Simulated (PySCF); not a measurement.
Gas-phase reaction: C₂F₆ + C₄H₆ (butadiene) → 6 CHF

Computed with PySCF (xtb for GFN2) and rigid-rotor harmonic-oscillator thermochemistry at 1 bar. † marks an energy on the PBE0/def2-TZVP geometry and frequencies; other levels use their own. 6-31G* has spherical d functions here. All species are closed-shell singlets. CHF: computed as isolated molecules; such fragments, hydroxides, amides, oligomers or adducts are transient or little studied in the gas. The harmonic model lacks anharmonicity and excited electronic states, which grow with temperature; levels with a mode under 35 cm⁻¹ are left out. Internal rotation in C₂F₆, C₄H₆ (butadiene) is treated as a harmonic vibration of one conformer, which makes the entropy rough.

ΔH° and ΔS° at 298 K: GFN2-xTB 2192 kJ, 713 J/K; HF/6-31G* 1964 kJ, 737 J/K; HF/def2-TZVP† 1895 kJ, 731 J/K; M06-2X/def2-TZVP† 2147 kJ, 731 J/K.

### Question
With the heat capacities included, give log10 K (1 bar) at 500, 600, 800, 1000, 1600 K from GFN2-xTB, HF/6-31G*, HF/def2-TZVP†, M06-2X/def2-TZVP†.

### Answer
```
T (K)  GFN2-xTB  HF/6-31G*  HF/def2-TZVP†  M06-2X/def2-TZVP†
-----  --------  ---------  -------------  -----------------
500      -191.7     -166.6         -159.7             -186.1
600      -153.6     -132.4         -126.7             -148.7
800      -106.0      -89.6          -85.6             -102.0
1000      -77.6      -64.1          -61.0              -74.2
1600      -35.4      -26.1          -24.5              -32.7
```
